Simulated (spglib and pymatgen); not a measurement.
**VP2 in C2/m**

Space group C2/m (No. 12); a = 8.4107 Å, b = 3.1149 Å, c = 7.1553 Å, α = γ = 90.00°, β = 119.25°

```tsv
atom	site	symmetry	x	y	z
V	4i	m	0.1565	0.0000	0.6984
P	4i	m	0.1423	0.0000	0.0303
P	4i	m	0.3995	0.0000	0.5969
```

Question: What layers does a cut along (011) meet, and what is the surface unit cell?

Answer: Surface mesh 7.804 Å × 8.411 Å, angle 116.6°, area 58.68 Å². The stacking repeats (up to a lateral shift) every 1.394 Å. Layers (atoms within 0.1 Å grouped), per mesh:

```json
[
 {"layer": "1", "height (Å)": "0.00", "atoms": "V", "gap to next (Å)": "0.28"},
 {"layer": "2", "height (Å)": "0.28", "atoms": "P", "gap to next (Å)": "0.19"},
 {"layer": "3", "height (Å)": "0.47", "atoms": "P", "gap to next (Å)": "0.17"},
 {"layer": "4", "height (Å)": "0.64", "atoms": "P", "gap to next (Å)": "0.19"},
 {"layer": "5", "height (Å)": "0.82", "atoms": "P", "gap to next (Å)": "0.28"},
 {"layer": "6", "height (Å)": "1.11", "atoms": "V", "gap to next (Å)": "0.29"}
]
```

Structure: Materials Project mp-9923, relaxed with DFT. Worked out with spglib and pymatgen to 0.01 Å.
